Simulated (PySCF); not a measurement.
Gas-phase reaction: trisilylamine + c-Si3H6 ⇌ N + 3 Si2H5

Computed with PySCF and rigid-rotor harmonic-oscillator thermochemistry at 1 bar. † marks an energy on the PBE0/def2-TZVP geometry and frequencies. MP2 and CCSD(T) freeze the core. Open shells (unrestricted): N (multiplicity 4), Si2H5 (multiplicity 2); the rest are closed-shell singlets. c-Si3H6, Si2H5: computed as isolated molecules; such fragments, hydroxides, amides, oligomers or adducts are transient or little studied in the gas. MP2 isn't extrapolated to the basis-set limit. CCSD(T) isn't extrapolated to the basis-set limit.

HF/def2-TZVP† gives ΔH°(298 K) = 579 kJ.

### Question
What do MP2/def2-TZVPP†, CCSD(T)/def2-SVP†, ωB97M-V/def2-TZVP† give?

### Answer
MP2/def2-TZVPP†: 984 kJ; CCSD(T)/def2-SVP†: 858 kJ; ωB97M-V/def2-TZVP†: 992 kJ. For scale, ΔH°(298 K) is 579 kJ at this level, 992 kJ at ωB97M-V/def2-TZVP†, and runs from 534 to 1121 kJ over the 17 levels computed.
